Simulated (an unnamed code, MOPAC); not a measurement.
Process, species as SMILES: CCC(=O)O + 3 C (CH4) → C=O (CH2O) [formaldehyde] + 2 CC (C2H6) [ethane] + CO (CH4O)

Wanted: bond separation energy (enthalpy at 298 K), in kcal/mol. Set-up: six Cartesian d functions in 6-31G* and its kin unless marked 5d; dispersion terms only where a functional's name holds one; spin-orbit terms left out; non-relativistic. Ab initio and DFT rows: single points at B3LYP-D3(BJ) geometries (unnamed code), with unscaled harmonic terms from B3LYP/6-31G* (unnamed code) at its own minima. Semi-empirical rows: MOPAC heats of formation at their own minima for 298 K.

```tsv
species	coefficient	E at B3LYP/6-31G* (unnamed code), Eh	E at wB97X-V/def2-TZVPD (unnamed code), Eh	H(298 K) - E, kcal/mol	heat of formation at AM1 (MOPAC), kcal/mol
CCC(=O)O	-1	-268.39635	-268.43011	61.23	-109.10
C (CH4)	-3	-40.51834	-40.51531	30.76	-8.79
C=O (CH2O)	+1	-114.50034	-114.51118	19.22	-31.51
CC (C2H6)	+2	-79.83034	-79.82947	49.98	-17.44
CO (CH4O)	+1	-115.71427	-115.73216	34.95	-57.05
```

Measured values: Active Thermochemical Tables 1.112 (ions: stationary electron), as tabulated in the package chemicals; CRC Handbook, as tabulated in the package chemicals; they hold spin-orbit and core effects, anharmonicity and other conformers.  Value to compare with, the measured value: 48.3 kcal/mol. 1 Eh = 627.5095 kcal/mol.

Problem. Compute it at each level from the table, and compare with the measured value.

Solution. 
- B3LYP/6-31G*: the sum of coefficient times E is 0.07608 Eh, or 47.74 kcal/mol; the thermal terms add 0.62. Result: 48.4 kcal/mol. Its error against the measured value is 0.1 kcal/mol.
- wB97X-V/def2-TZVPD: the sum of coefficient times E is 0.07376 Eh, or 46.29 kcal/mol; the thermal terms add 0.62. Result: 46.9 kcal/mol. Its error against the measured value is -1.4 kcal/mol.
- AM1: the sum of coefficient times heat of formation is 12.03 kcal/mol; it needs no thermal term. Its error against the measured value is -36.3 kcal/mol.
